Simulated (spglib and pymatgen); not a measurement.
**InHg in R-3m**

Space group R-3m, hexagonal axes (No. 166); a = 3.652 Å, b = 3.652 Å, c = 13.328 Å, α = 90.00°, β = 90.00°, γ = 120.00°

```
atom  site  symmetry       x       y       z
----  ----  --------  ------  ------  ------
In      3b       -3m  0.0000  0.0000  0.5000
Hg      3a       -3m  0.0000  0.0000  0.0000
```

Problem. Do the factor-group analysis of the Γ-point phonons.

Solution. Point group -3m, 2 atoms in the primitive cell, 6 modes. Γ = 2A2u + 2Eu. Acoustic: A2u + Eu. IR active: A2u + Eu. Raman active: none. Silent: none. (Labels as in phonopy's character tables, standard setting.)

Problem. Which tensor components does the point group allow?

Solution. 
- Point group: -3m
- Centre of inversion: yes
- Chiral (Sohncke) group: no
- Spontaneous polarisation: forbidden
- Dielectric tensor: 2 independent; non-zero ε11, ε22, ε33
- Piezoelectric tensor: all zero
- Elastic tensor: 6 independent; non-zero C11, C12, C13, C14, C22, C23, C24, C33, C44, C55, C56, C66

(Cartesian frame: a along x, b in the xy plane; Voigt indices.)

Coordinates from mp-20132 of the Materials Project (computed, not measured). Analysis: spglib and pymatgen, 0.01 Å.
